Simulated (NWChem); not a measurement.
System: CH$_{4}$Cl$_{2}$OSi; SMILES [SiH](Cl)(Cl)OC

```xyz
9

Si    -0.0859    -0.1157     0.4614
Cl     1.7949     0.5099    -0.1385
Cl    -0.4187    -2.0388    -0.1733
O     -1.2486     0.8099    -0.2182
C     -1.3325     2.2351    -0.1527
H     -0.1042    -0.0897     1.9360
H     -2.2384     2.5310    -0.6861
H     -1.4014     2.5810     0.8858
H     -0.4639     2.6990    -0.6326
```
Atoms are numbered in this order, from 1.

Results from NWChem. Pople sets run with spherical d functions. Medium grid unless said otherwise, to which SCAN and Minnesota functionals are sensitive. All runs use the structure optimised with B3LYP/6-31G* (spherical d).

For level M05-2X/6-31G*:

| Item | Result |
|---|---|
| highest occupied level (eV) | -10.54 |
| orbital gap (eV) | 12.00 |
| dipole (D) | 2.95 |

Question: Estimate the same quantities for level B3LYP/6-31G*.

Answer: 
| Item | Value |
|---|---|
| highest occupied level (eV) | -8.62 |
| orbital gap (eV) | 8.89 |
| dipole (D) | 2.77 |
